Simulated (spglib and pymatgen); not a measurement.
K2V2CoO7 in P-42₁m

Space group P-42₁m (No. 113); a = b = 8.586 Å, c = 5.713 Å, α = β = γ = 90.00°

```csv
atom,site,symmetry,x,y,z
K,4e,..m,0.3378,0.1622,0.4912
V,4e,..m,0.1424,0.3576,0.0497
Co,2a,-4..,0.0000,0.0000,0.0000
O,2c,2.mm,0.0000,0.5000,0.1567
O,4e,..m,0.6451,0.1451,0.2444
O,8f,1,0.0892,0.1783,0.1688
```

All O atoms are moved by 0.15 Å along [100], the rest is kept.

Q: What space group results, and how do the sites split?

A: Monoclinic, point group 2 (order 2, from 8), Pearson symbol mP24. (No energy is implied.) Sites in one of the equivalent settings:

Space group P2₁ (No. 4); a = 5.7129 Å, b = 8.5861 Å, c = 8.5861 Å, α = 90.00°, β = 90.00°, γ = 90.00°

```json
[
 {"atom": "K", "site": "2a", "symmetry": "1", "x": "0.5088", "y": "0.1622", "z": "0.4122"},
 {"atom": "K", "site": "2a", "symmetry": "1", "x": "0.5088", "y": "0.8378", "z": "0.0878"},
 {"atom": "V", "site": "2a", "symmetry": "1", "x": "0.0497", "y": "0.1424", "z": "0.1076"},
 {"atom": "V", "site": "2a", "symmetry": "1", "x": "0.0497", "y": "0.8576", "z": "0.3924"},
 {"atom": "Co", "site": "2a", "symmetry": "1", "x": "0.0000", "y": "0.0000", "z": "0.7500"},
 {"atom": "O", "site": "2a", "symmetry": "1", "x": "0.1567", "y": "0.0175", "z": "0.2500"},
 {"atom": "O", "site": "2a", "symmetry": "1", "x": "0.7556", "y": "0.1626", "z": "0.1049"},
 {"atom": "O", "site": "2a", "symmetry": "1", "x": "0.2444", "y": "0.3724", "z": "0.6049"},
 {"atom": "O", "site": "2a", "symmetry": "1", "x": "0.8312", "y": "0.8392", "z": "0.8392"},
 {"atom": "O", "site": "2a", "symmetry": "1", "x": "0.1688", "y": "0.9282", "z": "0.5717"},
 {"atom": "O", "site": "2a", "symmetry": "1", "x": "0.1688", "y": "0.6958", "z": "0.3392"},
 {"atom": "O", "site": "2a", "symmetry": "1", "x": "0.1688", "y": "0.1067", "z": "0.9283"}
]
```

The structure is the DFT-relaxed one (GGA, GGA+U or r2SCAN) of Materials Project entry mp-1190373. (spglib and pymatgen; tolerance 0.01 Å.)
